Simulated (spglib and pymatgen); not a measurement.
## Ta3Ru in Fm-3m

Space group Fm-3m (No. 225); a = 6.437 Å, b = 6.437 Å, c = 6.437 Å, α = 90.00°, β = 90.00°, γ = 90.00°

| atom | site | symmetry | x | y | z |
|---|---|---|---|---|---|
| Ta | 8c | -43m | 0.2500 | 0.2500 | 0.2500 |
| Ta | 4b | m-3m | 0.5000 | 0.5000 | 0.5000 |
| Ru | 4a | m-3m | 0.0000 | 0.0000 | 0.0000 |

Task: Expand the sites to the full conventional cell.

Result: 16 atoms, in fractional coordinates:

```json
[
 {"atom": "Ta", "x": "0.2500", "y": "0.2500", "z": "0.2500"},
 {"atom": "Ta", "x": "0.2500", "y": "0.2500", "z": "0.7500"},
 {"atom": "Ta", "x": "0.2500", "y": "0.7500", "z": "0.2500"},
 {"atom": "Ta", "x": "0.2500", "y": "0.7500", "z": "0.7500"},
 {"atom": "Ta", "x": "0.7500", "y": "0.2500", "z": "0.2500"},
 {"atom": "Ta", "x": "0.7500", "y": "0.2500", "z": "0.7500"},
 {"atom": "Ta", "x": "0.7500", "y": "0.7500", "z": "0.2500"},
 {"atom": "Ta", "x": "0.7500", "y": "0.7500", "z": "0.7500"},
 {"atom": "Ta", "x": "0.0000", "y": "0.0000", "z": "0.5000"},
 {"atom": "Ta", "x": "0.0000", "y": "0.5000", "z": "0.0000"},
 {"atom": "Ta", "x": "0.5000", "y": "0.0000", "z": "0.0000"},
 {"atom": "Ta", "x": "0.5000", "y": "0.5000", "z": "0.5000"},
 {"atom": "Ru", "x": "0.0000", "y": "0.0000", "z": "0.0000"},
 {"atom": "Ru", "x": "0.0000", "y": "0.5000", "z": "0.5000"},
 {"atom": "Ru", "x": "0.5000", "y": "0.0000", "z": "0.5000"},
 {"atom": "Ru", "x": "0.5000", "y": "0.5000", "z": "0.0000"}
]
```

Coordinates from mp-977390 of the Materials Project (computed, not measured). (spglib and pymatgen; tolerance 0.01 Å.)
